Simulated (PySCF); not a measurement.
Gas-phase reaction: SiF4.NH3 + NH3 = SiH2(NH2)2 + 4 F

Computed with PySCF and rigid-rotor harmonic-oscillator thermochemistry at 1 bar. † marks an energy on the PBE0/def2-TZVP geometry and frequencies; other levels use their own. 6-31G* has spherical d functions here. Open shells (unrestricted): F (multiplicity 2); the rest are closed-shell singlets. Spin-orbit splitting is ignored; it lowers the true energy and changes the entropy of F. B3LYP is the form with VWN-RPA correlation. Adducts (SiF4.NH3) have no counterpoise correction, and HF, PBE, BLYP, B3LYP and PBE0 lack dispersion. SiF4.NH3, SiH2(NH2)2: computed as isolated molecules; such fragments, hydroxides, amides, oligomers or adducts are transient or little studied in the gas.

r2SCAN/def2-TZVP† gives ΔH°(298 K) = 1871 kJ.

### Question
What do HF/def2-TZVP†, M06-2X/def2-TZVP†, B3LYP/6-31G* give?

### Answer
HF/def2-TZVP†: 1348 kJ; M06-2X/def2-TZVP†: 1886 kJ; B3LYP/6-31G*: 1831 kJ. For scale, ΔH°(298 K) is 1871 kJ at this level, 1866 kJ at ωB97M-V/def2-TZVP†, and runs from 1327 to 2203 kJ over the 19 levels computed.
